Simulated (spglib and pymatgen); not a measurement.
Pr$_{2}$Ru$_{2}$O$_{7}$: a form to analyse

A powder of Pr$_{2}$Ru$_{2}$O$_{7}$ is cubic.

Simulated powder pattern, Co Kα, λ = 1.79026 Å (kinematic, ideal powder, no thermal factors, no anomalous dispersion; the 18 strongest lines at most, above 1 %, up to 2θ = 90°):

| 2θ (°) | I/Imax (%) |
|---|---|
| 16.95 | 1.5 |
| 34.28 | 100 |
| 39.79 | 32 |
| 43.53 | 3.9 |
| 52.47 | 1.5 |
| 57.53 | 45 |
| 68.70 | 41 |
| 72.22 | 9.7 |
| 85.77 | 6.9 |

Q: Assign Miller indices and find the cell.

A: With 1/d² = (h² + k² + l²)/a², the values of sin²θ stand in the ratios 3 : 12 : 16 : 19 : 27 : 32 : 44 : 48 : 64. Centring F, a = 10.5224 Å, b = 10.5224 Å, c = 10.5224 Å, α = 90.00°, β = 90.00°, γ = 90.00°. Lines: 16.95° (111), 34.28° (222), 39.79° (400), 43.53° (331), 52.47° (511)+(333), 57.53° (440), 68.70° (622), 72.22° (444), 85.77° (800). The structure behind the pattern has space group Fd-3m, origin choice 1 (No. 227); the lines alone need not fix it.

Structure: Materials Project mp-3430, relaxed with DFT. (spglib and pymatgen; tolerance 0.01 Å.)
